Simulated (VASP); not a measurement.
# InNi2SbO6: structure and properties in VASP, part 8 of 12

Wanted: the relaxed cell of InNi2SbO6 and its properties. The start is a computed cell from the Materials Project.

VASP 6.6.1; PBEsol, DFT+U (Ni d 5 eV), spin-polarised from an antiferromagnetic start; plane waves and PAW (In_d, Ni, Sb, O).

Still holding for the runs below: The magnetic state follows from one typed start and may not be the lowest.

So far, gap on the k-mesh (eV): step 2 (full relaxation (PBEsol + U)) 1.58; step 6 (density of states (PBEsol + U)) 1.57.

### 8. Volume scan with PBEsol + U, volume scale 0.94

An equation of state needs energies on both sides of the minimum, all on one mesh and cutoff.

INCAR reads:

```
SYSTEM = InNi2SbO6
PREC = Accurate
ENCUT = 520
EDIFF = 1E-06
NELM = 100
ISMEAR = 0
SIGMA = 0.05
LREAL = .FALSE.
ALGO = Normal
GGA = PS
NBANDS = 53
ISPIN = 2
MAGMOM = 0.003 1.701 -1.707 -0.003 0.005 0.005 0.005 -0.004 -0.004 -0.004
LDAU = .TRUE.
LDAUTYPE = 2
LDAUL = -1 2 -1 -1
LDAUU = 0 5 0 0
LDAUJ = 0 0 0 0
LDAUPRINT = 1
LASPH = .TRUE.
LMAXMIX = 4
LORBIT = 11
LWAVE = .FALSE.
LCHARG = .FALSE.
KPAR = 8
ISIF = 2
```

POSCAR reads:

```
InNi2SbO6
1.0
    2.5460481670      1.4700080354      4.5651186798
   -2.5460883859      1.4699383742      4.5651186798
    0.0000402190     -2.9399464096      4.5651186798
In Ni Sb O
1 2 1 6
Direct
    0.2065022235      0.2065022235      0.2065022235
    0.9995977795      0.9995977795      0.9995977795
    0.4944975019      0.4944975019      0.4944975019
    0.6966819362      0.6966819362      0.6966819362
    0.7827743529      0.0912585939      0.4079672835
    0.0912585939      0.4079672835      0.7827743529
    0.4079672835      0.7827743529      0.0912585939
    0.2966428013      0.8790321600      0.6214436973
    0.8790321600      0.6214436973      0.2966428013
    0.6214436973      0.2966428013      0.8790321600
```

KPOINTS reads:

```
Automatic mesh
0
Gamma
6 6 6
0 0 0
```

The projector-augmented-wave data sets are In_d, Ni, Sb and O (PBE family, release 64).

Run with:

```sh
$ mpirun -np 8 vasp_std
```

What it wrote:

```text
[... set-up lines as in an earlier step ...]
 entering main loop
       N       E                     dE             d eps       ncg     rms          rms(c)
DAV:   1     0.913324686755E+03    0.91332E+03   -0.32990E+04  8525   0.175E+03
DAV:   2     0.890405519879E+02   -0.82428E+03   -0.75889E+03  9016   0.480E+02
DAV:   3    -0.576358837579E+02   -0.14668E+03   -0.14161E+03  9522   0.203E+02
DAV:   4    -0.658071241774E+02   -0.81712E+01   -0.80601E+01 10422   0.506E+01
DAV:   5    -0.660430067838E+02   -0.23588E+00   -0.23530E+00 11051   0.923E+00    0.319E+01
DAV:   6    -0.592007259446E+02    0.68423E+01   -0.60646E+01 13275   0.906E+01    0.313E+01
DAV:   7    -0.598136317927E+02   -0.61291E+00   -0.12824E+01 10931   0.577E+01    0.146E+01
DAV:   8    -0.600833134956E+02   -0.26968E+00   -0.25517E+00 11832   0.134E+01    0.104E+01
DAV:   9    -0.601536587428E+02   -0.70345E-01   -0.32982E-01 10929   0.859E+00    0.410E+00
DAV:  10    -0.601654967414E+02   -0.11838E-01   -0.87113E-02 15768   0.452E+00    0.968E-01
DAV:  11    -0.601684669293E+02   -0.29702E-02   -0.42391E-02  9498   0.138E+00    0.734E-01
DAV:  12    -0.601696570620E+02   -0.11901E-02   -0.15101E-03 13784   0.657E-01    0.260E-01
DAV:  13    -0.601698256933E+02   -0.16863E-03   -0.65661E-04 12363   0.258E-01    0.705E-02
DAV:  14    -0.601698200142E+02    0.56791E-05   -0.22132E-04 10748   0.153E-01    0.415E-02
DAV:  15    -0.601698268251E+02   -0.68109E-05   -0.51037E-05 10312   0.881E-02    0.217E-02
DAV:  16    -0.601698326850E+02   -0.58599E-05   -0.15105E-05 11814   0.354E-02    0.872E-03
DAV:  17    -0.601698349489E+02   -0.22639E-05   -0.30036E-06  6119   0.175E-02    0.670E-03
DAV:  18    -0.601698370473E+02   -0.20985E-05   -0.38721E-06  5487   0.154E-02    0.451E-03
DAV:  19    -0.601698385835E+02   -0.15362E-05   -0.34890E-06  6322   0.127E-02    0.290E-03
DAV:  20    -0.601698398411E+02   -0.12576E-05   -0.47870E-06  5863   0.142E-02    0.209E-03
DAV:  21    -0.601698403071E+02   -0.46600E-06   -0.17249E-06  6237   0.832E-03
   1 F= -.60169840E+02 E0= -.60169840E+02  d E =-.177375E-19  mag=    -0.0000
```

Run time: 49 s. Hardware: 8 MPI ranks of Intel Xeon 6975P-C (Granite Rapids), shared host; peak memory 4.2 GiB; 6.4 min of CPU time.

Parts of OUTCAR (step 8):

```text
   ENCUT  =  520.0 eV  38.22 Ry    6.18 a.u.  10.10 10.10 10.10*2*pi/ulx,y,z

   NELECT =      74.0000    total number of electrons

atom =   2  type =  2  l = 2

 onsite density matrix

spin component  1

  1.0042 -0.0315  0.0000 -0.0085 -0.0000
 -0.0315  1.0209 -0.0000 -0.0000 -0.0085
  0.0000 -0.0000  0.9782  0.0000  0.0000
 -0.0085 -0.0000  0.0000  1.0209  0.0315
 -0.0000 -0.0085  0.0000  0.0315  1.0042

spin component  2

  0.7057  0.3593  0.0000  0.0835  0.0000
  0.3593  0.4769  0.0000 -0.0000  0.0835
  0.0000  0.0000  0.9762  0.0000  0.0000
  0.0835 -0.0000  0.0000  0.4769 -0.3593
  0.0000  0.0835  0.0000 -0.3593  0.7057

 occupancies and eigenvectors

  o =  0.2051  v =  0.0000  0.0000  0.0000  0.0000  0.0000 -0.4983  0.5597 -0.0000  0.5786  0.3219      0.0000  0.0000  0.0000  0.0000  0.0000  0.0000  0.0000  0.0000  0.0000  0.0000
  o =  0.2051  v =  0.0000  0.0000  0.0000  0.0000  0.0000 -0.3219  0.5786  0.0000 -0.5597 -0.4983      0.0000  0.0000  0.0000  0.0000  0.0000  0.0000  0.0000  0.0000  0.0000  0.0000
  o =  0.9762  v =  0.0000  0.0000  0.0000  0.0000  0.0000 -0.0000 -0.0000  1.0000  0.0000 -0.0000      0.0000  0.0000  0.0000  0.0000  0.0000  0.0000  0.0000  0.0000  0.0000  0.0000
  o =  0.9775  v =  0.0000  0.0000  0.0000  0.0000  0.0000  0.3447  0.1260  0.0000  0.5797 -0.7275      0.0000  0.0000  0.0000  0.0000  0.0000  0.0000  0.0000  0.0000  0.0000  0.0000
  o =  0.9775  v =  0.0000  0.0000  0.0000  0.0000  0.0000 -0.7275 -0.5797 -0.0000  0.1260 -0.3447      0.0000  0.0000  0.0000  0.0000  0.0000  0.0000  0.0000  0.0000  0.0000  0.0000
  o =  0.9782  v = -0.0000 -0.0000  1.0000  0.0000 -0.0000  0.0000  0.0000  0.0000  0.0000  0.0000      0.0000  0.0000  0.0000  0.0000  0.0000  0.0000  0.0000  0.0000  0.0000  0.0000
  o =  0.9789  v = -0.3636 -0.1314 -0.0000 -0.5990  0.7013  0.0000  0.0000  0.0000  0.0000  0.0000      0.0000  0.0000  0.0000  0.0000  0.0000  0.0000  0.0000  0.0000  0.0000  0.0000
  o =  0.9789  v =  0.7013  0.5990  0.0000 -0.1314  0.3636  0.0000  0.0000  0.0000  0.0000  0.0000      0.0000  0.0000  0.0000  0.0000  0.0000  0.0000  0.0000  0.0000  0.0000  0.0000
  o =  1.0462  v = -0.5296  0.5556 -0.0000  0.5615  0.3091  0.0000  0.0000  0.0000  0.0000  0.0000      0.0000  0.0000  0.0000  0.0000  0.0000  0.0000  0.0000  0.0000  0.0000  0.0000
  o =  1.0462  v =  0.3091 -0.5615  0.0000  0.5556  0.5296  0.0000  0.0000  0.0000  0.0000  0.0000      0.0000  0.0000  0.0000  0.0000  0.0000  0.0000  0.0000  0.0000  0.0000  0.0000

atom =   3  type =  2  l = 2

 onsite density matrix

spin component  1

  0.7163 -0.3648  0.0000  0.0434  0.0000
 -0.3648  0.4551 -0.0000 -0.0000  0.0434
  0.0000 -0.0000  0.9794  0.0000  0.0000
  0.0434 -0.0000  0.0000  0.4551  0.3648
  0.0000  0.0434  0.0000  0.3648  0.7163

spin component  2

  0.9980  0.0287  0.0000 -0.0049 -0.0000
  0.0287  1.0191  0.0000 -0.0000 -0.0049
  0.0000  0.0000  0.9813  0.0000  0.0000
 -0.0049 -0.0000  0.0000  1.0191 -0.0287
 -0.0000 -0.0049  0.0000 -0.0287  0.9980

 occupancies and eigenvectors

  o =  0.1958  v =  0.1440  0.2961 -0.0000  0.7615 -0.5584  0.0000  0.0000  0.0000  0.0000  0.0000      0.0000  0.0000  0.0000  0.0000  0.0000  0.0000  0.0000  0.0000  0.0000  0.0000
  o =  0.1958  v = -0.5584 -0.7615  0.0000  0.2961 -0.1440  0.0000  0.0000  0.0000  0.0000  0.0000      0.0000  0.0000  0.0000  0.0000  0.0000  0.0000  0.0000  0.0000  0.0000  0.0000
  o =  0.9756  v =  0.6561 -0.5005 -0.0000 -0.2864 -0.4868  0.0000  0.0000  0.0000  0.0000  0.0000      0.0000  0.0000  0.0000  0.0000  0.0000  0.0000  0.0000  0.0000  0.0000  0.0000
  o =  0.9756  v = -0.4868  0.2864  0.0000 -0.5005 -0.6561  0.0000  0.0000  0.0000  0.0000  0.0000      0.0000  0.0000  0.0000  0.0000  0.0000  0.0000  0.0000  0.0000  0.0000  0.0000
  o =  0.9775  v =  0.0000  0.0000  0.0000  0.0000  0.0000  0.6404 -0.5023 -0.0000 -0.2778 -0.5103      0.0000  0.0000  0.0000  0.0000  0.0000  0.0000  0.0000  0.0000  0.0000  0.0000
  o =  0.9775  v =  0.0000  0.0000  0.0000  0.0000  0.0000  0.5103 -0.2778 -0.0000  0.5023  0.6404      0.0000  0.0000  0.0000  0.0000  0.0000  0.0000  0.0000  0.0000  0.0000  0.0000
  o =  0.9794  v = -0.0000  0.0000 -1.0000 -0.0000 -0.0000  0.0000  0.0000  0.0000  0.0000  0.0000      0.0000  0.0000  0.0000  0.0000  0.0000  0.0000  0.0000  0.0000  0.0000  0.0000
  o =  0.9813  v =  0.0000  0.0000  0.0000  0.0000  0.0000  0.0000 -0.0000  1.0000  0.0000  0.0000      0.0000  0.0000  0.0000  0.0000  0.0000  0.0000  0.0000  0.0000  0.0000  0.0000
  o =  1.0396  v =  0.0000  0.0000  0.0000  0.0000  0.0000  0.1203  0.3027 -0.0000  0.7608 -0.5612      0.0000  0.0000  0.0000  0.0000  0.0000  0.0000  0.0000  0.0000  0.0000  0.0000
  o =  1.0396  v =  0.0000  0.0000  0.0000  0.0000  0.0000 -0.5612 -0.7608 -0.0000  0.3027 -0.1203      0.0000  0.0000  0.0000  0.0000  0.0000  0.0000  0.0000  0.0000  0.0000  0.0000

 E-fermi :   7.0972

 spin component 1
 k-point     1 :       0.0000    0.0000    0.0000
  band No.  band energies     occupation
    ...
     33       5.8181      1.00000
     34       5.8181      1.00000
     35       5.9186      1.00000
     36       6.6943      1.00000
     37       6.6943      1.00000
     38       8.7266      0.00000
     39      10.7740      0.00000
     40      10.7740      0.00000
     41      12.1906      0.00000
     42      14.7355      0.00000
    ...

 k-point     2 :       0.1667   -0.0000   -0.0000
  band No.  band energies     occupation
    ...
     33       5.5237      1.00000
     34       5.7132      1.00000
     35       5.9147      1.00000
     36       6.5917      1.00000
     37       6.7136      1.00000
     38       9.3195      0.00000
     39      10.7155      0.00000
     40      10.7669      0.00000
     41      12.4044      0.00000
     42      14.3756      0.00000
    ...

  Total        9.2028798      9.2028798      8.3691297     -0.0002435      0.0000000      0.0000000
  in kB      143.8306839    143.8306839    130.8001055     -0.0038056      0.0000000      0.0000000
  external PRESSURE =     139.4871578 kB  Pullay stress =       0.0000000 kB

 POSITION                                       TOTAL-FORCE (eV/Angst)
 -----------------------------------------------------------------------------------
      0.00000      0.00000      2.82812         0.000000      0.000000      0.053683
      0.00000      0.00000     13.68985        -0.000000      0.000000     -0.022018
      0.00000      0.00000      6.77232        -0.000000     -0.000000     -0.110572
      0.00000      0.00000      9.54131         0.000000      0.000000      0.289308
      1.76065      0.08543      5.85248        -0.251672      0.215349      0.148489
     -0.80634     -1.56748      5.85248         0.312333      0.110280      0.148489
     -0.95430      1.48205      5.85248        -0.060661     -0.325629      0.148489
     -1.48280     -0.09882      8.20406        -0.253681     -0.191811     -0.218622
      0.65582      1.33355      8.20406        -0.039273      0.315600     -0.218622
      0.82698     -1.23473      8.20406         0.292954     -0.123788     -0.218622
 -----------------------------------------------------------------------------------
    total drift:                                0.000000     -0.000000     -0.000699

  FREE ENERGIE OF THE ION-ELECTRON SYSTEM (eV)
  ---------------------------------------------------
  free  energy   TOTEN  =       -60.1698403071 eV

  energy  without entropy=      -60.1698403071  energy(sigma->0) =      -60.16984031

 magnetization (x)
# of ion       s       p       d       tot
------------------------------------------
    1        0.001   0.001   0.001   0.004
    2        0.001   0.000   1.685   1.686
    3       -0.002   0.000  -1.692  -1.693
    4       -0.002  -0.000  -0.001  -0.003
    5       -0.000   0.006   0.000   0.005
    6       -0.000   0.006   0.000   0.005
    7       -0.000   0.006   0.000   0.005
    8        0.001  -0.004   0.000  -0.003
    9        0.001  -0.004   0.000  -0.003
   10        0.001  -0.004   0.000  -0.003
--------------------------------------------------
tot          0.000   0.006  -0.006  -0.001

[... 2 parts as in an earlier step ...]

[... 19 further parts left out ...]
```

The scan keeps the cell's shape and the fractional positions fixed.

This step gave:

- SCF cycles: 21
- free energy (TOTEN): -60.1698 eV
- Fermi energy: 7.097 eV
- pressure: 13.95 GPa
- valence top at k: -0.3333, 0.1667, 0
- gap on the k-mesh: 1.938 eV
- least direct gap on the k-mesh: 2.032 eV

Force by atom:

| atom | x (eV/Å) | y (eV/Å) | z (eV/Å) | size |
| --- | --- | --- | --- | --- |
| In1 | 0.000 | 0.000 | 0.054 | 0.054 |
| Ni2 | 0.000 | 0.000 | -0.022 | 0.022 |
| Ni3 | 0.000 | 0.000 | -0.111 | 0.111 |
| Sb4 | 0.000 | 0.000 | 0.289 | 0.289 |
| O5 | -0.252 | 0.215 | 0.148 | 0.363 |
| O6 | 0.312 | 0.110 | 0.148 | 0.363 |
| O7 | -0.061 | -0.326 | 0.148 | 0.363 |
| O8 | -0.254 | -0.192 | -0.219 | 0.386 |
| O9 | -0.039 | 0.316 | -0.219 | 0.386 |
| O10 | 0.293 | -0.124 | -0.219 | 0.386 |

The pressure here is 13.95 GPa.

(Continued in part 9 of 12.)

[Lines on the potential files, build, host, timing and source positions are cut from VASP's logs without a mark.]

[Logs are printed without paths, hosts, clocks, repeated set-up lines and the standing remarks that a program may print on its own settings, such as how far it seeks lower states.]

[Hosts, paths, dates, database ids (printed as entryN), source tags and the programs' standing remarks are cut or masked in the printed files.]

[A measured line is paired with the nearest computed mode of its activity, which favours agreement.]

[In band tables of VASP the shares of atoms and orbitals are scaled to a sum of 1 inside the atoms' spheres.]
